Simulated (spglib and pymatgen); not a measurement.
V4GaSe8: cubic, a = 10.2046 Å, b = 10.2046 Å, c = 10.2046 Å, α = 90.00°, β = 90.00°, γ = 90.00°.

Question: Give the spacings of the planes (-1 3 -2) and (1 3 -1) and the angle between them.

Answer: d(-1 3 -2) = 2.727 Å, d(1 3 -1) = 3.077 Å, angle between normals 36.3°; both lie in the zone [1 -1 -2].

Question: Give the spacings of the planes (3 0 -2) and (3 -2 -1) and the angle between them.

Answer: d(3 0 -2) = 2.830 Å, d(3 -2 -1) = 2.727 Å, angle between normals 35.4°; both lie in the zone [-4 -3 -6].

Question: Give the spacings of the planes (3 0 -2) and (021) and the angle between them.

Answer: d(3 0 -2) = 2.830 Å, d(021) = 4.564 Å, angle between normals 104.4°; both lie in the zone [4 -3 6].

The structure is the DFT-relaxed one (GGA, GGA+U or r2SCAN) of Materials Project entry mp-21504. Worked out with spglib and pymatgen to 0.01 Å.
